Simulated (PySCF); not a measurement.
Gas-phase reaction: 3 BH2Cl = BHCl2 + HCl + 2 BH2

Energies from PySCF (xtb for GFN2), thermal terms from the rigid-rotor harmonic-oscillator model, ideal gas at 1 bar. † marks an energy on the PBE0/def2-TZVP geometry and frequencies; other levels use their own. MP2 freezes the core. 6-31G* has spherical d functions here. Open shells (unrestricted): BH2 (multiplicity 2); the rest are closed-shell singlets. GFN2 has no spin-polarisation term. B3LYP is the form with VWN-RPA correlation. BH2Cl: computed as isolated molecules; such fragments, hydroxides, amides, oligomers or adducts are transient or little studied in the gas. MP2 isn't extrapolated to the basis-set limit.

MP2/def2-SVP† gives ΔH°(298 K) = 538 kJ.

Question: What do PBE0/def2-QZVP†, GFN2-xTB, B3LYP/6-31G* give?

Answer: PBE0/def2-QZVP†: 530 kJ; GFN2-xTB: 673 kJ; B3LYP/6-31G*: 561 kJ. For scale, ΔH°(298 K) is 538 kJ at this level, 556 kJ at ωB97M-V/def2-TZVP†, and runs from 438 to 673 kJ over the 20 levels computed.
